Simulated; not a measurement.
A run for the program: U-CCSD(T)/cc-pVQZ on C2H2 (SMILES [C]=C), 2S+1 = 3, a spin state set in the input, which need not be the lowest.

Input for the program:
```yaml
crystal:
  periodic: [false, false, false]
  atoms:
    - {symbol: C, position_ang: [0.82885658, -0.00938001, 0.00008064]}
    - {symbol: C, position_ang: [-0.48007233, 0.00543289, -0.00004670]}
    - {symbol: H, position_ang: [-1.03579436, 0.94481994, -0.00062860]}
    - {symbol: H, position_ang: [-1.05691115, -0.92113719, 0.00042501]}
basis:
  gaussian:
    orbitals: cc-pVQZ
magnetization: {spin_polarized: true, initial_magnetization: 2}
correlation: {method: ccsd_t, electrons: outside_noble_gas}
scf: {omitted_lower_state_checks: [cluster_reference]}
```

Program output:

```
WARN dft: RAYON_NUM_THREADS=1 ignored (pool sized by the plan → 1); use --threads N
Functional definition: HF
these checks for a lower state are left out or cut short: cluster_reference
integrals: 0.84 GiB planned
991 factors; integrals over basis functions are off by at most 8.1e-4 eV
mean field: 0.45 GiB planned
mean field evaluation 1: about -2086.3228 eV, gradient 1.6e1 eV
mean field evaluation 2: about -2086.3242 eV, gradient 1.6e1 eV
mean field evaluation 4: about -2088.3289 eV, gradient 3.6e0 eV
mean field evaluation 8: about -2088.8154 eV, gradient 8.5e-1 eV
mean field evaluation 16: about -2087.7107 eV, gradient 3.3e0 eV
mean field evaluation 32: about -2088.5272 eV, gradient 5.8e0 eV
mean field -2088.87207690 eV, -76.7646329377 hartree, gradient 9.2e-6 eV, S^2 2.333640; 5 other end points of the search recorded, 0 dependent functions left out
2 core orbitals not correlated
reference -2088.87207690 eV, -76.7646329377 hartree; 6, 4 occupied and 162, 164 virtual orbitals, 991 factors
second order -6.86238637 eV of doubles, -0.00000000 eV of singles
coupled cluster: 2.18 GiB planned
cycle   1  -7.22533478 eV  change   -3.6e-1 eV  update   8.1e-2
cycle   2  -7.54969668 eV  change   -3.2e-1 eV  update   4.4e-2
cycle   3  -7.71192231 eV  change   -1.6e-1 eV  update   3.2e-2
cycle   4  -7.74986591 eV  change   -3.8e-2 eV  update   1.5e-2
cycle   5  -7.75752907 eV  change   -7.7e-3 eV  update   5.1e-3
cycle   6  -7.76174689 eV  change   -4.2e-3 eV  update   2.8e-3
cycle   7  -7.76326067 eV  change   -1.5e-3 eV  update   1.4e-3
cycle   8  -7.76399292 eV  change   -7.3e-4 eV  update   5.8e-4
cycle   9  -7.76439218 eV  change   -4.0e-4 eV  update   2.1e-4
cycle  10  -7.76442643 eV  change   -3.4e-5 eV  update   6.6e-5
cycle  11  -7.76445048 eV  change   -2.4e-5 eV  update   2.5e-5
cycle  12  -7.76443477 eV  change    1.6e-5 eV  update   1.1e-5
cycle  13  -7.76443026 eV  change    4.5e-6 eV  update   4.2e-6
coupled cluster: 2.18 GiB planned
perturbative correction -0.36444311 eV, -0.0133930373 hartree
Total energy: -2097.00095027 eV, -77.0633635241 hartree
Checks for a lower state left out: cluster_reference
```

The calculation finished and met its thresholds. Its determinant has ⟨S²⟩ = 2.33, a mixture of spin states.

Cost: very roughly 40 core-seconds.
